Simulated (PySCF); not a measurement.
Gas-phase reaction: 3 (CH3)2Si + 3 CH2Cl2 → CH3SiHCl2 + 2 C4H10 (isobutane) + 2 SiCl2

Computed with PySCF and rigid-rotor harmonic-oscillator thermochemistry at 1 bar. † marks an energy on the PBE0/def2-TZVP geometry and frequencies; other levels use their own. MP2 freezes the core. 6-31G* has spherical d functions here. All species are closed-shell singlets. No R ln 2 is added for the mirror-image form of (CH3)2Si. (CH3)2Si: computed as isolated molecules; such fragments, hydroxides, amides, oligomers or adducts are transient or little studied in the gas. MP2 isn't extrapolated to the basis-set limit; its ΔH°(298 K) is -1209.1 kJ in def2-SVP and -1174.5 kJ in def2-TZVPP. The harmonic model lacks anharmonicity and excited electronic states, which grow with temperature; levels with a mode under 35 cm⁻¹ are left out. Internal rotation in (CH3)2Si, CH3SiHCl2, C4H10 (isobutane) is treated as a harmonic vibration of one conformer, which makes the entropy rough.

ΔH° and ΔS° at 298 K: HF/6-31G* -1134 kJ, -245 J/K; HF/def2-TZVP† -1155 kJ, -222 J/K; M06-2X/def2-TZVP† -1135 kJ, -222 J/K; MP2/def2-SVP† -1209 kJ, -222 J/K.

Q: With the heat capacities included, give log10 K (1 bar) at 800, 1000, 1400, 1600, 1800 K from HF/6-31G*, HF/def2-TZVP†, M06-2X/def2-TZVP†, MP2/def2-SVP†.

A: 
```json
[
 {"T (K)": "800", "HF/6-31G*": "60.9", "HF/def2-TZVP†": "63.4", "M06-2X/def2-TZVP†": "62.1", "MP2/def2-SVP†": "67.0"},
 {"T (K)": "1000", "HF/6-31G*": "46.1", "HF/def2-TZVP†": "48.3", "M06-2X/def2-TZVP†": "47.2", "MP2/def2-SVP†": "51.1"},
 {"T (K)": "1400", "HF/6-31G*": "29.1", "HF/def2-TZVP†": "31.0", "M06-2X/def2-TZVP†": "30.2", "MP2/def2-SVP†": "33.0"},
 {"T (K)": "1600", "HF/6-31G*": "23.8", "HF/def2-TZVP†": "25.6", "M06-2X/def2-TZVP†": "24.9", "MP2/def2-SVP†": "27.3"},
 {"T (K)": "1800", "HF/6-31G*": "19.7", "HF/def2-TZVP†": "21.4", "M06-2X/def2-TZVP†": "20.8", "MP2/def2-SVP†": "23.0"}
]
```
